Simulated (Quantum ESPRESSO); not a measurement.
**Electric field gradients in BaO (changed cell)**

```yaml
crystal:
  lattice:
    - [3.83772, 0.00000, 0.00000]
    - [-1.91886, 3.32357, 0.00000]
    - [0.00000, 0.00000, 6.58766]
  atoms:
    - { symbol: Ba, position: [0.33333, 0.66667, 0.25000] }
    - { symbol: Ba, position: [0.66667, 0.33333, 0.75000] }
    - { symbol: O, position: [0.00000, 0.00000, 0.50000] }
    - { symbol: O, position: [0.00000, 0.00000, 0.00000] }
```
The cell was made here from a computed Materials Project entry: strained by -1 % along the unique axis and by +0.5 % across it, atoms relaxed (PBE without dispersion, pw.x of a modified build of Quantum ESPRESSO, symmetry kept). The parent is BaO in P6₃/mmc; whether this form has been observed was not checked. Stability against distortions was not tested.

Convention: |Vzz| is the largest principal value, η_Q = (Vxx − Vyy)/Vzz, |C_Q| = |eQVzz/h|. Cores are frozen. Against all-electron runs on small test molecules, this scheme's |Vzz| missed by −2 to +6 % on O. Ba had no test against all-electron runs. Spin–orbit coupling is left out, a limit on Ba.

Quadrupole moments taken as inputs (sizes, barn, from the tables of PySCF and pymatgen): ¹³⁷Ba 0.245, ¹⁷O 0.0256.

Question: What do the calculations give at each independent site (field gradients by a PBE PAW density (pw.x of Quantum ESPRESSO, JTH datasets) with the all-electron reconstruction of Petrilli and co-workers, 22.5 Ha, k-mesh 7×7×4 through Γ)?

Answer: 
```json
[
 {"site": "Ba (atoms 1, 2)", "site symmetry": "-6m2", "Vzz (10²¹ V/m²)": "-10.35", "η_Q": "0.00", "∣C_Q∣ (MHz)": "61.3 (¹³⁷Ba)"},
 {"site": "O (atoms 3, 4)", "site symmetry": "-3m", "Vzz (10²¹ V/m²)": "-0.26", "η_Q": "0.00", "∣C_Q∣ (MHz)": "0.16 (¹⁷O)"}
]
```
